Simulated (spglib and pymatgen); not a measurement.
# BaCd₂Pt in Cmcm

Space group Cmcm (No. 63); a = 4.4885 Å, b = 11.3158 Å, c = 8.3439 Å, α = 90.00°, β = 90.00°, γ = 90.00°

```json
[
 {"atom": "Ba", "site": "4c", "symmetry": "m2m", "x": "0.0000", "y": "0.4424", "z": "0.2500"},
 {"atom": "Cd", "site": "8f", "symmetry": "m..", "x": "0.0000", "y": "0.1609", "z": "0.0564"},
 {"atom": "Pt", "site": "4c", "symmetry": "m2m", "x": "0.0000", "y": "0.7221", "z": "0.2500"}
]
```

Question: Do the factor-group analysis of the Γ-point phonons.

Answer: Point group mmm, 8 atoms in the primitive cell, 24 modes. Γ = 4Ag + 3B1g + B2g + 4B3g + Au + 4B1u + 4B2u + 3B3u. Acoustic: B1u + B2u + B3u. IR active: 3B1u + 3B2u + 2B3u. Raman active: 4Ag + 3B1g + B2g + 4B3g. Silent: Au. (Labels as in phonopy's character tables, standard setting.)

Structure: Materials Project mp-1078435, relaxed with DFT. Worked out with spglib and pymatgen to 0.01 Å.
